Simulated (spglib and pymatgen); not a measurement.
Simulated powder pattern, Fe Kα, λ = 1.93735 Å (kinematic, ideal powder, no thermal factors, no anomalous dispersion; the 14 strongest lines at most, above 1 %, up to 2θ = 90°):

| 2θ (°) | I/Imax (%) |
|---|---|
| 35.12 | 17 |
| 35.62 | 14 |
| 39.47 | 26 |
| 39.68 | 14 |
| 40.34 | 40 |
| 42.17 | 44 |
| 43.27 | 23 |
| 43.93 | 100 |
| 46.40 | 92 |
| 55.62 | 24 |
| 64.88 | 20 |
| 71.56 | 17 |
| 72.90 | 18 |
| 76.52 | 17 |

To which candidate does the pattern belong?
A) Lu2Mo2C3, C2/m (No. 12), a = 11.2014 Å, b = 3.3286 Å, c = 5.5785 Å, α = γ = 90.00°, β = 109.23°
B) ErRu3C, Pm-3m (No. 221), a = b = c = 4.1209 Å, α = β = γ = 90.00°
C) Er(Mo3S4)2, R-3, hexagonal axes (No. 148), a = b = 9.1175 Å, c = 11.2754 Å, α = β = 90.00°, γ = 120.00°
D) Er2Mo2C3, C2/m (No. 12), a = 11.6043 Å, b = 3.3135 Å, c = 5.6624 Å, α = γ = 90.00°, β = 111.86°

D, Er2Mo2C3, C2/m (No. 12), a = 11.6043 Å, b = 3.3135 Å, c = 5.6624 Å, α = γ = 90.00°, β = 111.86°

Other candidates: ErRu3C, DFT-relaxed, Materials Project mp-1206911; Lu2Mo2C3, DFT-relaxed, Materials Project mp-973756; Er(Mo3S4)2, DFT-relaxed, Materials Project mp-1104330.

The structure is the DFT-relaxed one (GGA, GGA+U or r2SCAN) of Materials Project entry mp-3776. Worked out with spglib and pymatgen to 0.01 Å.
